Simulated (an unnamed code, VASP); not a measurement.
# ZnCl: VASP beside the unnamed code, part 2 of 2

One calculation is typed for both programs; each brings its own data sets and cutoff. How far apart do they land? The cell is invented: As first built, before any earlier steps moved the atoms: it takes the CuCl structure with some of its atoms replaced by other elements, volume scaled by an estimate. It may not be a known or stable phase. The cell comes out of the VASP series on this material, whose earlier steps may have relaxed, scaled or displaced it; both programs get it as it stands.

VASP 6.6.1 and the unnamed code.

So far. Step 2 (VASP: band structure, PBE): Within 0.02 Å the cell has space group C2/m; at a tight tolerance a small distortion makes it Cm.

### Step 5. The unnamed code: single point, PBE

Level of this step: the unnamed code beside VASP: Kohn-Sham DFT, plane waves, PBE (unnamed code).

A single point gives forces, pressure and levels at one fixed geometry, so differences don't come from the geometry; what else differs is listed under the comparison.

The cell comes out of the VASP series on this material, whose earlier steps may have relaxed, scaled or displaced it; both programs get it as it stands.

input.yaml

```yaml
crystal:
  lattice:
    - [3.447794, -2.25929568, 0.0]
    - [3.447794, 2.25929568, 0.0]
    - [-3.44512941, 0.0, 3.4721012]
  atoms:
    - { symbol: Zn, position: [0.985875099, 0.985875099, 0.867356561] }
    - { symbol: Cl, position: [0.485795235, 0.485795235, 0.368817439] }
hamiltonian:
  xc: pbe
  pseudopotentials: { kind: paw }
kpoints:
  mp_grid: { grid: [9, 9, 8] }
scf:
  occupations: { method: tetrahedron }
output:
  forces: true
  stress: true
```

On the command line:

```console
> dft run input.yaml --threads 2 --pin off --max-ram 4608MiB --backend cpu --events-out ev --progress --plain --runs-dir out
```

Numbers of over 12 decimals in the logs are rounded to 6 here.

The log of the run:

```text
Warning: output.forces, output.stress, relax.cell or npt_langevin: where a Kohn–Sham band that disperses or a degenerate level is filled in part under the method tetrahedron, the forces or the stress that this run publishes need not agree with its energy (scf.occupations.method in the input reference, under Limitations); prefer a smearing scheme for the forces or the stress
[...]
P = ⅓ Tr σ = 0.1784 GPa (1.784 kbar)
--- Band table (eV; the first three rows and the last of 185) ---
  k-point 0: bands = [... 6 lower, -0.8025, 0.5501, 0.5962, 1.8341, 10.2962, 10.5063, 11.3643, 11.6732]
  k-point 1: bands = [... 6 lower, -1.0348, 0.4224, 0.5789, 2.5156, 9.1362, 9.6968, 11.5770, 12.3808]
  k-point 2: bands = [... 6 lower, -1.4227, 0.4521, 0.5393, 3.7803, 7.8478, 8.7469, 11.4257, 12.8774]
  k-point 184: bands = [... 6 lower, -1.6340, 0.3987, 0.5378, 6.1636, 6.2761, 7.8155, 9.8648, 13.3986]
[key lines of the parts left out:]
SCF converged after 8 iterations
Free energy (F): -4399.079897 eV
Fermi energy:    4.192002 eV
```

Elapsed: 13 s, on 2 threads of Arm Neoverse N1, shared host; peak memory 0.44 GiB.

The run ends at a pressure of 0.18 GPa, with forces up to 0.0022 eV/Å.

### Step 6. VASP: single point, PBE

The same cell, functional, mesh and smearing now go to VASP, with its own data sets and cutoff.

INCAR

```
SYSTEM = ZnCl
PREC = Accurate
ENCUT = 400
EDIFF = 1E-06
NELM = 100
ISMEAR = -5
SIGMA = 0.05
LREAL = .FALSE.
ALGO = Normal
GGA = PE
LORBIT = 11
LWAVE = .FALSE.
LCHARG = .FALSE.
NEDOS = 2001
```

POSCAR

```
ZnCl
1.0
    3.4477940000     -2.2592956800      0.0000000000
    3.4477940000      2.2592956800      0.0000000000
   -3.4451294100      0.0000000000      3.4721012000
Zn Cl
1 1
Direct
    0.9858750990      0.9858750990      0.8673565610
    0.4857952350      0.4857952350      0.3688174390
```

KPOINTS

```
Automatic mesh
0
Gamma
9 9 8
0 0 0
```

The projector-augmented-wave data sets are Zn and Cl (PBE family, release 64).

On the command line:

```console
> mpirun -np 1 vasp_std
```

The log of the run:

```text
[... set-up lines as in an earlier step ...]
 entering main loop
       N       E                     dE             d eps       ncg     rms          rms(c)
DAV:   1     0.921798497377E+02    0.92180E+02   -0.70749E+03  4810   0.128E+03
DAV:   2     0.374012299362E+01   -0.88440E+02   -0.84712E+02  5453   0.257E+02
DAV:   3    -0.367544966352E+01   -0.74156E+01   -0.73810E+01  5565   0.762E+01
DAV:   4    -0.376546733611E+01   -0.90018E-01   -0.90048E-01  5880   0.946E+00
[...]
DAV:  11    -0.348694380081E+01   -0.54840E-04   -0.56561E-05  5080   0.769E-02    0.105E-02
DAV:  12    -0.348694539263E+01   -0.15918E-05   -0.44337E-06  5802   0.481E-02    0.395E-03
DAV:  13    -0.348694620944E+01   -0.81682E-06   -0.99380E-07  3680   0.987E-03
   1 F= -.34869462E+01 E0= -.34869462E+01  d E =0.000000E+00
 -----------------------------------------------------------------------------
|                                                                             |
|           W    W    AA    RRRRR   N    N  II  N    N   GGGG   !!!           |
|           W    W   A  A   R    R  NN   N  II  NN   N  G    G  !!!           |
|           W    W  A    A  R    R  N N  N  II  N N  N  G       !!!           |
|           W WW W  AAAAAA  RRRRR   N  N N  II  N  N N  G  GGG   !            |
|           WW  WW  A    A  R   R   N   NN  II  N   NN  G    G                |
|           W    W  A    A  R    R  N    N  II  N    N   GGGG   !!!           |
|                                                                             |
|     Tetrahedron method does not include variations of the Fermi             |
|     occupations, so forces and stress will be inaccurate. We suggest        |
|     using a different smearing scheme ISMEAR = 1 or 2 for metals in         |
|     relaxations.                                                            |
|                                                                             |
 -----------------------------------------------------------------------------
```

OUTCAR, selected parts (step 6):

```text
  Total        0.0595077     -0.0461044      0.0370873      0.0000000      0.0000000      0.1206075
  in kB        1.7625724     -1.3655774      1.0984988      0.0000000      0.0000000      3.5723007
  external PRESSURE =       0.4984979 kB  Pullay stress =       0.0000000 kB

 POSITION                                       TOTAL-FORCE (eV/Angst)
 -----------------------------------------------------------------------------------
      3.81003      0.00000      3.01155        -0.002049      0.000000     -0.000280
      2.07922      0.00000      1.28057         0.002049      0.000000      0.000280
 -----------------------------------------------------------------------------------
    total drift:                                0.000029     -0.000000     -0.001265

  FREE ENERGIE OF THE ION-ELECTRON SYSTEM (eV)
  ---------------------------------------------------
  free  energy   TOTEN  =        -3.4869462094 eV

  energy  without entropy=       -3.4869462094  energy(sigma->0) =       -3.48694621

[... 1 part as in an earlier step ...]

[... 2 further parts left out ...]
[key lines of the parts left out:]
E-fermi :   1.4124
```

The run ends at a pressure of 0.05 GPa, with forces up to 0.0021 eV/Å.

### Step 7. Comparison

Both answers:

| quantity | unnamed code | VASP | difference |
| --- | --- | --- | --- |
| pressure (GPa) | 0.18 | 0.05 | +0.13 |

The unnamed code's pressure holds a Pulay correction of 0.03 GPa; VASP's holds none.

### Step 8. Summary of results

```yaml
r_m_s_difference_of_levels_near_the_fermi_level_band_structure_pbe: 1.2 meV
difference_in_pressure_single_point_pbe: 0.13 GPa
```

What this shows: The difference in pressure is 0.13 GPa (single point, PBE), within the 1 GPa picked in this series as the mark of a large difference. Differences of this kind measure data sets and numerical settings, not the functional's error against experiment.

[Lines on the potential files, build, host, timing and source positions are cut from VASP's logs without a mark.]

[Logs are printed without paths, hosts, clocks, repeated set-up lines and the standing remarks that a program may print on its own settings, such as how far it seeks lower states.]

[Hosts, paths, dates, database ids (printed as entryN), source tags and the programs' standing remarks are cut or masked in the printed files.]
